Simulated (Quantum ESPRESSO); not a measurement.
# Quantum ESPRESSO run on Cu (Fm-3m, 1 atom in the cell): self-consistent single point

Method of the run: PBE, GBRV 1.5 ultrasoft (PBE) pseudopotentials (plane waves; Quantum ESPRESSO).

This input was run:

```fortran
&control
   calculation = 'scf'
   prefix = 'cu'
   outdir = './tmp'
   pseudo_dir = './'
   tprnfor = .true.
   tstress = .true.
/
&system
   ibrav = 0
   celldm(1) = 4.838291207
   nat = 1
   ntyp = 1
   ecutwfc = 50
   ecutrho = 400
   occupations = 'smearing'
   smearing = 'gauss'
   degauss = 0.0073499
/
&electrons
   conv_thr = 1.0d-10
/
ATOMIC_SPECIES
Cu    63.5460  cu_pbe_v1.2.uspp.F.UPF
CELL_PARAMETERS alat
   0.000000000     0.707106781     0.707106781
   0.707106781     0.000000000     0.707106781
   0.707106781     0.707106781     0.000000000
ATOMIC_POSITIONS crystal
Cu    0.000000000    0.000000000    0.000000000
K_POINTS automatic
10 10 10  0 0 0
```

Output, abridged:

```
     Message from routine setup:
     using ibrav=0 with symmetry is DISCOURAGED, use correct ibrav instead
     G-vector sticks info
     --------------------
     sticks:   dense  smooth     PW     G-vecs:    dense   smooth      PW
     Sum         649     313    109                10849     3839     749

     bravais-lattice index     =            0
     lattice parameter (alat)  =       4.8383  a.u.
     unit-cell volume          =      80.0868 (a.u.)^3
     number of atoms/cell      =            1
     number of atomic types    =            1
     number of electrons       =        19.00
     number of Kohn-Sham states=           14
     kinetic-energy cutoff     =      50.0000  Ry
     charge density cutoff     =     400.0000  Ry
     scf convergence threshold =      1.0E-10
     mixing beta               =       0.7000
     number of iterations used =            8  plain     mixing
     Exchange-correlation= SLA  PW   PBE  PBE
                           (   1   4   3   4   0   0   0)

     crystal axes: (cart. coord. in units of alat)
               a(1) = (   0.000000   0.707107   0.707107 )
               a(2) = (   0.707107   0.000000   0.707107 )
               a(3) = (   0.707107   0.707107   0.000000 )

     reciprocal axes: (cart. coord. in units 2 pi/alat)
               b(1) = ( -0.707107  0.707107  0.707107 )
               b(2) = (  0.707107 -0.707107  0.707107 )
               b(3) = (  0.707107  0.707107 -0.707107 )

     ./cu_pbe_v1.2.uspp.F.UPF
     Pseudo is Ultrasoft + core correction, Zval = 19.0
     Using radial grid of  867 points,  6 beta functions with:
     Q(r) pseudized with  8 coefficients,  rinner =    1.150   1.150   1.150
                                                       1.150   1.150

     atomic species   valence    mass     pseudopotential
     Cu               19.00    63.54600     Cu( 1.00)

     48 Sym. Ops., with inversion, found

   Cartesian axes

     site n.     atom                  positions (alat units)
         1        Cu     tau(   1) = (   0.0000000   0.0000000   0.0000000  )

     number of k points=    47  Gaussian smearing, width (Ry)=  0.0073
                       cart. coord. in units 2pi/alat
        k(    1) = (   0.0000000   0.0000000   0.0000000), wk =   0.0020000
        k(    2) = (   0.0707107   0.0707107  -0.0707107), wk =   0.0160000
        k(    3) = (   0.1414214   0.1414214  -0.1414214), wk =   0.0160000
   [... 44 lines left out ...]

     Dense  grid:    10849 G-vectors     FFT dimensions: (  32,  32,  32)

     Smooth grid:     3839 G-vectors     FFT dimensions: (  24,  24,  24)

     Initial potential from superposition of free atoms

     starting charge      18.0000, renormalised to      19.0000

     Self-consistent Calculation

     iteration #  1     ecut=    50.00 Ry     beta= 0.70
     Davidson diagonalization with overlap
     ethr =  1.00E-02,  avg # of iterations =  5.0

     total energy              =    -400.45266424 Ry
     estimated scf accuracy    <       5.17359134 Ry

     iteration #  2     ecut=    50.00 Ry     beta= 0.70
     Davidson diagonalization with overlap
     ethr =  1.00E-02,  avg # of iterations =  3.1

     total energy              =    -402.67026426 Ry
     estimated scf accuracy    <      11.74365506 Ry

     iteration #  3     ecut=    50.00 Ry     beta= 0.70
     Davidson diagonalization with overlap
     ethr =  1.00E-02,  avg # of iterations =  2.0

     total energy              =    -403.79279013 Ry
     estimated scf accuracy    <       0.72245483 Ry

   [... 12 blocks of this kind left out ...]

     iteration # 16     ecut=    50.00 Ry     beta= 0.70
     Davidson diagonalization with overlap
     ethr =  1.12E-11,  avg # of iterations =  1.0

     total energy              =    -403.78292531 Ry
     estimated scf accuracy    <          3.7E-10 Ry

     iteration # 17     ecut=    50.00 Ry     beta= 0.70
     Davidson diagonalization with overlap
     ethr =  1.94E-12,  avg # of iterations =  1.9

     End of self-consistent calculation

          k = 0.0000 0.0000 0.0000 (   531 PWs)   bands (ev):

   -96.5668 -53.8970 -53.8970 -53.8970   6.5845  12.9869  12.9869  12.9869
    13.8096  13.8096  38.5107  41.0945  41.0945  41.0945

          k = 0.0707 0.0707-0.0707 (   495 PWs)   bands (ev):

   -96.5655 -53.9071 -53.8985 -53.8985   6.9464  12.9131  13.0521  13.0521
    13.7877  13.7877  35.9926  39.2372  40.2107  40.2107

   [... 45 blocks of this kind left out ...]

     the Fermi energy is    15.8670 ev

!    total energy              =    -403.78292531 Ry
     estimated scf accuracy    <          2.9E-11 Ry
     smearing contrib. (-TS)   =      -0.00023490 Ry
     internal energy E=F+TS    =    -403.78269041 Ry

     The total energy is F=E-TS. E is the sum of the following terms:
     one-electron contribution =    -268.99083210 Ry
     hartree contribution      =     145.91557348 Ry
     xc contribution           =     -38.81266355 Ry
     ewald contribution        =    -241.89476824 Ry

     convergence has been achieved in  17 iterations

     Forces acting on atoms (cartesian axes, Ry/au):

     atom    1 type  1   force =     0.00000000    0.00000000    0.00000000

     Total force =     0.000000     Total SCF correction =     0.000000

          total   stress  (Ry/bohr**3)                   (kbar)     P=        1.78
   0.00001209  -0.00000000  -0.00000000            1.78       -0.00       -0.00
  -0.00000000   0.00001209  -0.00000000           -0.00        1.78       -0.00
  -0.00000000  -0.00000000   0.00001209           -0.00       -0.00        1.78

   JOB DONE.
```

The run converged in 17 iterations.

The starting cell has typed, rounded lattice constants, without a prior relaxation at this level. Its lattice was rescaled by up to half a per cent. Spin polarisation is off.
